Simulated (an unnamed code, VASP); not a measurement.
# Si2HCl (H-SiSi-Cl chair, 1 layer) in two plane-wave programs

Wanted: the spread between two codes on one cell, functional and k mesh. Of the first pair: The structure shown is the start of the unnamed-code relaxation below; VASP solves that cell, so the two are compared at the walk's first step.

Program: the unnamed code. Level of theory: plane waves, with VASP 6.6.1 beside it; PBE. Results are calculated unless marked as measured.

### 1. Starting point

The cell holds 4 atoms: 1 Cl, 2 Si and 1 H. Cell: a = 3.663 Å, b = 3.663 Å, c = 20.290 Å, α = 90.0°, β = 90.0°, γ = 120.0°. Vacuum lies along c.

Structure file:

```cif
data_structure
_symmetry_space_group_name_H-M 'P 1'
_symmetry_Int_Tables_number 1
_cell_length_a 3.6630
_cell_length_b 3.6630
_cell_length_c 20.2900
_cell_angle_alpha 90.000
_cell_angle_beta 90.000
_cell_angle_gamma 120.000
_cell_volume 235.77
loop_
_atom_site_label
_atom_site_type_symbol
_atom_site_fract_x
_atom_site_fract_y
_atom_site_fract_z
_atom_site_occupancy
Cl1 Cl 0.66667 0.33333 0.39428 1
Si2 Si 0.66667 0.33333 0.49926 1
Si3 Si 0.33333 0.66667 0.53573 1
H4 H 0.33333 0.66667 0.60572 1
```

### 2. The unnamed code: relaxation, PBE

The unnamed code runs on its default PAW (the set named soft_2) files.

The two programs are compared at the cell with which this relaxation starts, whose forces are those of its first step.

input.yaml reads:

```yaml
crystal:
  lattice:
    - [3.663, 0.0, 0.0]
    - [-1.8315, 3.1722510541, 0.0]
    - [0.0, 0.0, 20.29]
  atoms:
    - { symbol: Cl, position: [0.6666666667, 0.3333333333, 0.394282898] }
    - { symbol: Si, position: [0.6666666667, 0.3333333333, 0.4992607196] }
    - { symbol: Si, position: [0.3333333333, 0.6666666667, 0.5357318876] }
    - { symbol: H, position: [0.3333333333, 0.6666666667, 0.605717102] }
kpoints:
  mp_grid: { grid: [12, 12, 1] }
hamiltonian:
  xc: pbe
scf:
  occupations: { method: fermi_dirac, width: 0.05 }
  convergence: { dr2_threshold: 1.0e-08 }
efield:
  axis: 3
  dipole_correction: true
  ramp_position: 0.97
  ramp_width: 0.04
relax:
  f_tol: 0.01
  cell: { fix: [c, alpha, beta] }
output:
  write_potential: true
  write_density: true
  volumetric_format: npy
```

Run with:

```sh
dft run input.yaml --threads 4 --pin off --max-ram 8192MiB --backend cpu --events-out ev --progress --plain --runs-dir out
```

Numbers of over 12 decimals in the logs are rounded to 6 here.

The program printed:

```text
Warning: relax.cell: scf.convergence.dr2_threshold = 1e-8 eV is looser than the 4e-10 eV advised for a relaxation that steers and ends on the stress (1e-10 eV for each atom of the cell: 4). What an SCF threshold leaves in a stress goes as its square root, and in the free energy as the threshold itself, and one threshold admits the most on a small cell: [figures from the program's tests cut] Set scf.convergence.dr2_threshold to 4e-10 eV or tighter. The threshold is an SCF's pass mark: one that does not reach it within its budget of iterations ends unconverged, or closes short of it on a stop that the run arms, and scf.convergence.dr2_threshold's page says what that costs each kind of run
Engine: dft, aarch64-unknown-linux-gnu
Pseudopotentials: kind: paw
Pseudopotential: Cl, paw, valence charge 7, recommended cutoff 420 eV (normal), Cl.paw
Pseudopotential: Si, paw, valence charge 4, recommended cutoff 420 eV (normal), Si.paw
Pseudopotential: H, paw, valence charge 1, recommended cutoff 420 eV (normal), H.paw
Functional definition: PBE
  parameter kappa = 0.804
  parameter beta = 0.066725
  exchange = pbe_x(kappa = kappa, mu = beta*pi^2/3)
  correlation = pbe_c(beta = beta)
Crystal: 4 atoms, lattice volume = 235.769 Å³
Basis set: ecut = 420 eV, 4603 PW (Γ), exchange–correlation on 50×50×288 points (8 copies of the dense FFT grid, shifted against one another)
Bands: 12, of which v1, the nominal top of the filled ones, is band 8 counted from 1 (7 counted from 0)
Symmetry: 6 space group operations
Space group: P3m1 (ITA 156), of the structure as read, at distance tolerance 6.2e-5 Å
k-points: 19 of 144 (time reversal used)
Non-local potential: Cl, projectors of the file, l = 0: 2, l = 1: 2, l = 2: 2
Non-local potential: Si, projectors of the file, l = 0: 2, l = 1: 2, l = 2: 2
Non-local potential: H, projectors of the file, l = 0: 2, l = 1: 1
PAW form: soft (Blöchl's): semilocal exchange-correlation on the pseudo side does not see the compensation charge
PAW one-centre angular grid: Cl, 110 points (default); XC on 64 Gauss nodes
PAW one-centre angular grid: Si, 110 points (default); XC on 64 Gauss nodes
PAW one-centre angular grid: H, 110 points (default); XC on 64 Gauss nodes
Initial density: superposition of atomic densities (neutral atoms: chi_scale 0, normalization atom), corrected by the library's trained network
Initial wavefunctions: pseudopotential atomic-orbital guess
Functional: x = pbe(κ = 0.804, μ = 0.219515), c = pbe(β = 0.066725)
SCF iter   1: F=—  HF=-2367.858276 eV  |F-HF|=—  |Δ(HF+E_count)|=         —  Δρ=1.93e-3  dr2=5.44e-2  ethr=1.77e-3  p=0.144 e·Å  D=1.11e-1 V/Å  ΔV_dip=-2.25 eV  dr2_dipole=1.46e-2  V_vac-E_F(+/−)=3.31/5.56 eV  ⟨swp⟩=9.0  Hψ=2051  notcnv=0
efield: sawtooth ramp at fractional position 0.9700 (set: `efield.ramp_position`, or a place that a band, a saddle search or an elastic batch's reference lends), width 0.0400; the density the first Hamiltonian is built on has a dipole p = 0.144 e·Å; the dipole correction subtracts the counter field D = 1.11e-1 V/Å, which shifts the + side's vacuum level by -2.25 eV against the − side's; the planar-averaged density in the ramp window peaks in size at 6.5e-6 e/Å³
preconditioner: auto → none  [insulator: Δε(μ)=1.788 eV  Ē_g=9.681 eV  σ=0.050 eV  W_gap=1.00  n_scr=10 (ndim 8)  ℏωp=9.7 eV  f_vac=0.646  D(μ)=0.00/eV (n_scr^D=0)  ε∞_Penn≈2.0]
SCF iter   2: F=—  HF=-2367.882023 eV  |F-HF|=—  |Δ(HF+E_count)|=   2.37e-2  Δρ=3.21e-3  dr2=1.73e-1  ethr=3.40e-4  p=0.047 e·Å  D=3.59e-2 V/Å  ΔV_dip=-0.73 eV  dr2_dipole=4.62e-2  V_vac-E_F(+/−)=3.94/4.67 eV  ⟨swp⟩=4.3  Hψ=604  notcnv=0  recentre
SCF iter   3: F=—  HF=-2367.846352 eV  |F-HF|=—  |Δ(HF+E_count)|=   3.57e-2  Δρ=5.75e-4  dr2=1.58e-3  ethr=3.40e-4  p=0.112 e·Å  D=8.60e-2 V/Å  ΔV_dip=-1.75 eV  dr2_dipole=4.61e-4  V_vac-E_F(+/−)=3.52/5.27 eV  ⟨swp⟩=4.1  Hψ=506  notcnv=0
SCF iter   4: F=—  HF=-2367.846402 eV  |F-HF|=—  |Δ(HF+E_count)|=   5.04e-5  Δρ=2.66e-4  dr2=1.66e-4  ethr=9.86e-6  p=0.103 e·Å  D=7.93e-2 V/Å  ΔV_dip=-1.61 eV  dr2_dipole=1.00e-6  V_vac-E_F(+/−)=3.55/5.16 eV  ⟨swp⟩=2.4  Hψ=479  notcnv=0
SCF iter   5: F=—  HF=-2367.846570 eV  |F-HF|=—  |Δ(HF+E_count)|=   1.68e-4  Δρ=6.99e-5  dr2=1.09e-5  ethr=1.04e-6  p=0.102 e·Å  D=7.83e-2 V/Å  ΔV_dip=-1.59 eV  dr2_dipole=6.67e-7  V_vac-E_F(+/−)=3.56/5.15 eV  ⟨swp⟩=2.2  Hψ=395  notcnv=0
SCF iter   6: F=—  HF=-2367.846527 eV  |F-HF|=—  |Δ(HF+E_count)|=   4.26e-5  Δρ=2.15e-5  dr2=1.66e-6  ethr=6.83e-8  p=0.102 e·Å  D=7.85e-2 V/Å  ΔV_dip=-1.59 eV  dr2_dipole=3.77e-7  V_vac-E_F(+/−)=3.56/5.15 eV  ⟨swp⟩=2.1  Hψ=389  notcnv=0
[...]
SCF iter   7: F=-2368.257403 eV  HF=-2368.257403 eV  |F-HF|=1.92e-10  |Δ(HF+E_count)|=   1.16e-8  Δρ=4.88e-7  dr2=3.40e-10  ethr=6.25e-11  p=0.082 e·Å  D=5.53e-2 V/Å  ΔV_dip=-1.12 eV  dr2_dipole=1.61e-12  V_vac-E_F(+/−)=4.03/5.15 eV  ⟨swp⟩=8.3  Hψ=1350  notcnv=0
SCF 5 converged in 7 iterations: F = -2368.257403 eV  dr2 = 3.40e-10
relax step   5: F+E_penalty+E_count = -2368.25740263 eV  Δ(F+E_penalty+E_count) = -5.235e-4 eV  max|allowed force component| = 7.808e-3 eV/Å  Δτ_max = 0.0068 Å  P = +0.003 GPa  Ω = 268.906 Å³  energy of the carried Pulay correction = -2.522e-3 eV  fix = [c, alpha, beta]  reactions: c +0.001 GPa  (7 SCF iters, accepted)
Basis set: ecut = 420 eV, 5311 PW (Γ), exchange–correlation on 54×54×288 points (8 copies of the dense FFT grid, shifted against one another)
Initial wavefunctions: pseudopotential atomic-orbital guess (no wavefunctions were taken with the density)
iter 1 solved again at ethr=2.46e-6 eV; its pass at ethr=3.10e-3 eV (dr2=3.94e-4 eV) is discarded
SCF iter   1: F=—  HF=-2368.261016 eV  |F-HF|=—  |Δ(HF+E_count)|=         —  Δρ=1.70e-4  dr2=6.38e-6  ethr=2.46e-6  p=0.082 e·Å  D=5.53e-2 V/Å  ΔV_dip=-1.12 eV  dr2_dipole=1.47e-7  V_vac-E_F(+/−)=4.03/5.15 eV  ⟨swp⟩=3.4  Hψ=2622  notcnv=0
efield: sawtooth ramp at fractional position 0.9700 (set: `efield.ramp_position`, or a place that a band, a saddle search or an elastic batch's reference lends), width 0.0400; the density the first Hamiltonian is built on has a dipole p = 0.082 e·Å; the dipole correction subtracts the counter field D = 5.53e-2 V/Å, which shifts the + side's vacuum level by -1.12 eV against the − side's; the planar-averaged density in the ramp window peaks in size at 1.4e-6 e/Å³
preconditioner: auto → none  [insulator: Δε(μ)=1.828 eV  Ē_g=8.282 eV  σ=0.050 eV  W_gap=1.00  n_scr=10 (ndim 8)  ℏωp=8.5 eV  f_vac=0.652  D(μ)=0.00/eV (n_scr^D=0)  ε∞_Penn≈2.0]
SCF iter   2: F=—  HF=-2368.261994 eV  |F-HF|=—  |Δ(HF+E_count)|=   9.78e-4  Δρ=8.53e-5  dr2=2.72e-6  ethr=3.99e-8  p=0.082 e·Å  D=5.51e-2 V/Å  ΔV_dip=-1.12 eV  dr2_dipole=4.29e-7  V_vac-E_F(+/−)=4.03/5.15 eV  ⟨swp⟩=2.0  Hψ=392  notcnv=0
SCF iter   3: F=—  HF=-2368.262333 eV  |F-HF|=—  |Δ(HF+E_count)|=   3.38e-4  Δρ=4.21e-5  dr2=5.38e-6  ethr=1.70e-8  p=0.082 e·Å  D=5.55e-2 V/Å  ΔV_dip=-1.13 eV  dr2_dipole=1.28e-6  V_vac-E_F(+/−)=4.03/5.16 eV  ⟨swp⟩=2.1  Hψ=362  notcnv=0
SCF iter   4: F=—  HF=-2368.262438 eV  |F-HF|=—  |Δ(HF+E_count)|=   1.06e-4  Δρ=5.78e-6  dr2=5.83e-8  ethr=1.70e-8  p=0.082 e·Å  D=5.53e-2 V/Å  ΔV_dip=-1.12 eV  dr2_dipole=4.33e-9  V_vac-E_F(+/−)=4.03/5.15 eV  ⟨swp⟩=2.2  Hψ=330  notcnv=0
SCF iter   5: F=-2368.262441 eV  HF=-2368.262441 eV  |F-HF|=4.20e-8  |Δ(HF+E_count)|=   3.08e-6  Δρ=1.74e-6  dr2=4.93e-9  ethr=6.25e-11  p=0.082 e·Å  D=5.53e-2 V/Å  ΔV_dip=-1.12 eV  dr2_dipole=1.84e-10  V_vac-E_F(+/−)=4.03/5.15 eV  ⟨swp⟩=10.0  Hψ=1937  notcnv=0
SCF 6 converged in 5 iterations: F = -2368.262441 eV  dr2 = 4.93e-9
relax step   6: F+E_penalty+E_count = -2368.26244146 eV  Δ(F+E_penalty+E_count) = -5.039e-3 eV  max|allowed force component| = 7.435e-3 eV/Å  Δτ_max = 0.0000 Å  P = +0.022 GPa  Ω = 268.906 Å³  fix = [c, alpha, beta]  reactions: c +0.006 GPa  stress off target by 3.03e-2 GPa on what of the cell is left free  SCF on the basis re-selected at this cell (its energy is not comparable with the rows above)  (5 SCF iters)
basis re-selected at this cell: Δ(F+E_penalty+E_count) = -5.039e-3 eV, ΔP = +0.020 GPa vs the last step (what re-selecting the basis moved, of the pressure what is left beyond the Pulay correction that the steps carried, after the strain that the cell walked since its last selection, with what the two solves' SCF thresholds leave and, on support functions, any second-order correction that the steps lacked; it is no measure of the basis error at this ecutwfc). The dense FFT grid was sized anew with the basis: this SCF ran on 27×27×144 points, the steps before it on 25×25×144, so part of this shift can come from that change (see relax.cell in the input reference). [rest of the remark cut]
WARN: The output density's exchange-correlation potential varies sharply where the density is thin. Do not read a vacuum level from v_tot or v_xc, or from such a field of the output density. On a cell that repeats whose density bears no net charge and no dipole along the vacuum's axis use v_es (v_loc + v_h of the components); under efield.dipole_correction with no amplitude use v_es + v_field, which holds any externa [...]
SCF converged after 5 iterations
Free energy (F): -2368.262441 eV
Harris-Foulkes:  -2368.262441 eV  (|F-HF|=4.20e-8)
Internal energy: -2368.262441 eV  (E = F + TS)
E sigma→0 (E₀):  -2368.262441 eV
Fermi energy:    -2.067148 eV
Dipole field:    D = 0.055269 V/Å  (p = 0.082134 e·Å, saw-weighted, corrected)
Work function:   Φ+ = 4.0312 eV   Φ− = 5.1526 eV
Levels:          The Fermi level and band energies are counted from a zero that moves with the ramp; work functions are not
--- Per-component energies (eV) ---
  E_band       = -135.896884
  E_kinetic    = 254.442895
  E_local      = -3652.453610  (includes V_loc(G=0)·N_el)
  E_nonlocal   = 81.525281
  E_hartree    = 1704.139074
  E_xc         = -225.497850
  E_vxc        = -225.690187  (∫ρ·V_xc dr)
  E_paw        = -1685.291096  (= ΣΔE_a)
  E_vpaw       = -2.380266  (= ΣTr[D̂ρ^β])
  E_aug_tail   = -0.001112  (compensation charges beyond the density's cutoff)
  E_efield     = 0.002270  (sawtooth field / dipole correction)
  E_vefield    = 0.381755  (∫n·V_field dr)
  E_ewald      = 1154.871706
  E_smearing   = -0.000000  (= −TS)
  E_closure    = 0.000000  (closes the sum)
  Σ components = -2368.262441   (vs F -2368.262441, Δ=0.00e0)
--- Forces (eV/Å), atoms counted from 1 ---
  atom   1  Cl    -0.00000000    -0.00000000    -0.00742292
  atom   2  Si     0.00000000     0.00000000     0.00683967
  atom   3  Si     0.00000000    -0.00000000     0.00415716
  atom   4  H     -0.00000000    -0.00000000    -0.00352495
  max |Σ_I F_I| component: 4.90e-5 eV/Å
--- Stress (GPa, compression-positive) ---
        0.030335       0.000000       0.000000
        0.000000       0.030335       0.000000
        0.000000       0.000000       0.006281
  P = ⅓ Tr σ = 0.0223 GPa (0.223 kbar)
--- Band table (eV; the first three rows and the last of 19) ---
  k-point 0: bands = [... 4 lower, -5.3044, -5.3044, -2.9811, -2.9811, -1.1530, 0.7225, 0.7225, 0.7379]
  k-point 1: bands = [... 4 lower, -5.4515, -5.3406, -3.5114, -3.1029, -0.7614, 0.6153, 0.9751, 0.9969]
  k-point 2: bands = [... 4 lower, -5.8597, -5.4392, -4.3235, -3.3741, -0.5011, 0.5479, 1.5961, 1.7016]
  k-point 18: bands = [... 4 lower, -6.8224, -6.7567, -5.2296, -5.1156, 0.6025, 1.4573, 2.2332, 3.5478]
--- Relaxed structure (5 steps of the walk, 5 accepted, 1 SCFs on fresh bases) ---
  F+E_penalty+E_count = -2368.26244146 eV   max|allowed force component| = 7.435e-3 eV/Å   (the final SCF, on the basis selected at the relaxed cell)
  cell:  # Å, volume = 268.9062 Å³
    - [3.911957, 0, 0]
    - [-1.955978, 3.387854, 0]
    - [0, 0, 20.29]
  atoms:
    - { symbol: Cl, position: [0.666667, 0.333333, 0.395667] }
    - { symbol: Si, position: [0.666667, 0.333333, 0.497957] }
    - { symbol: Si, position: [0.333333, 0.666667, 0.533586] }
    - { symbol: H, position: [0.333333, 0.666667, 0.607783] }
```

Run time: 8.6 s. Hardware: 4 threads of Arm Neoverse V2, shared host; peak memory 0.49 GiB.

The column dr2 measures how far the density is from self-consistency, as an energy; F and HF (Harris–Foulkes) agree once it is small.

[end of part 1 of 2]

[Lines on the potential files, build, host, timing and source positions are cut from VASP's logs without a mark.]

[Logs are printed without paths, hosts, clocks, repeated set-up lines and the standing remarks that a program may print on its own settings, such as how far it seeks lower states.]

[Hosts, paths, dates, database ids (printed as entryN), source tags and the programs' standing remarks are cut or masked in the printed files.]

[VASP runs that did not converge can be left out without a line of their own.]
